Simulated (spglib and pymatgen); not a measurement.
Space group P-62m (No. 189); a = b = 7.8285 Å, c = 3.2673 Å, α = β = 90.00°, γ = 120.00°

```tsv
atom	site	symmetry	x	y	z
Hf	3g	m2m	0.6065	0.6065	0.5000
Hf	3f	m2m	0.2500	0.2500	0.0000
Al	2c	-6..	0.3333	0.6667	0.0000
Fe	1b	-62m	0.0000	0.0000	0.5000
```

Problem. Do the factor-group analysis of the Γ-point phonons.

Solution. Point group -6m2, 9 atoms in the primitive cell, 27 modes. Γ = 2A1' + 2A2' + 7E' + A1'' + 4A2'' + 2E''. Acoustic: E' + A2''. IR active: 6E' + 3A2''. Raman active: 2A1' + 6E' + 2E''. Silent: 2A2' + A1''. (Labels as in phonopy's character tables, standard setting.)

Structure: Materials Project mp-1224393, relaxed with DFT. Worked out with spglib and pymatgen to 0.01 Å.
